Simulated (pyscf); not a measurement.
HO–Si(OH)(OH)–OH + NH₃ → H₂O + H₂N–Si(OH)(OH)–OH, a four-centre exchange (singlet surface; O–Si, H–N broken, H–O, N–Si formed). Single points on ωB97X-D3(BJ)/def2-SVP structures (PySCF, gas phase). Energies in kcal/mol from the separated reactants.

Small-basis levels: PySCF, no dispersion term, spherical d functions. 

**Question.** Quick HF/3-21G single points give ΔE‡ = 18.3 kcal/mol and ΔE = +11.6 kcal/mol. What does ωB97M-D3(BJ)/def2-TZVP give, and how far is the quick result from it?

**Answer.** ωB97M-D3(BJ)/def2-TZVP gives ΔE‡ = 27.6 kcal/mol and ΔE = +12.0 kcal/mol. HF/3-21G lies 9.3 kcal/mol under it in the barrier and 0.4 kcal/mol under it in the reaction energy, so on this step it does not hold to within 3.0 kcal/mol. ωB97M-D3(BJ)/def2-TZVP has limits of its own. On the reactant side the descent ends in an adduct with a N–Si contact, 5.6 kcal/mol under the separated species and 32.9 kcal/mol under the saddle at ωB97X-D3(BJ)/def2-TZVP. On the product side the descent ends in a bound adduct, 10.4 kcal/mol under the separated species and 26.1 kcal/mol under the saddle at ωB97X-D3(BJ)/def2-TZVP. What is counted as formed (N–Si) is already present as a longer contact in the reactant adduct; forming that adduct is a step of its own. One saddle was located; it need not be the lowest between these sides.
